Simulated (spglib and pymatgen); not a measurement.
An unreduced description of a crystal follows.

```xyz
18
Lattice="4.6541 -6.8762 6.3349 2.1576 -6.8762 -6.3349 4.6541 0.0000 6.3349" Properties=species:S:1:pos:R:3 pbc="T T T"
Er     4.8667    -9.1760    -0.9364
Er     5.0493    -6.8326     6.1912
Er     3.7879    -3.3944     2.2310
Er     6.1282    -5.7379     3.0238
Mo     7.1961   -10.3239     1.0332
Mo     3.7988    -6.8858     1.0542
Mo     6.1173    -9.1227     4.2006
Mo     3.7098    -8.0043    -3.7075
Mo     9.5317   -12.5609     4.2216
Mo     2.6310    -4.5662    -0.5401
Si     6.5118    -5.4673     8.1544
Si     6.9795    -8.9054     6.6027
Si     8.0584   -10.5412     3.4353
Si     4.7739    -4.2628     4.9543
Si     7.5906    -7.1031     4.9870
Si     5.8527    -8.3076     1.7869
Si     9.7962   -11.7458     6.6354
Si     8.7174    -7.7009     9.8028
```

Reduce this cell to its standard setting and name the space group.

Monoclinic, point group 2/m, Pearson symbol mP18; the primitive cell holds 18 atoms. Sites, in one of the equivalent choices of origin:

Space group P2₁/c (No. 14); a = 6.8117 Å, b = 6.8762 Å, c = 6.6923 Å, α = γ = 90.00°, β = 108.81°

```csv
atom,site,symmetry,x,y,z
Er,4e,1,0.1916,0.8296,0.0626
Si,4e,1,0.0893,0.0441,0.3673
Si,4e,1,0.4955,0.1310,0.1275
Mo,2d,-1,0.5000,0.0000,0.5000
Mo,4e,1,0.2489,0.3373,0.2483
```

The structure is the DFT-relaxed one (GGA, GGA+U or r2SCAN) of Materials Project entry mp-1106326. By spglib and pymatgen, symprec 0.01 Å.
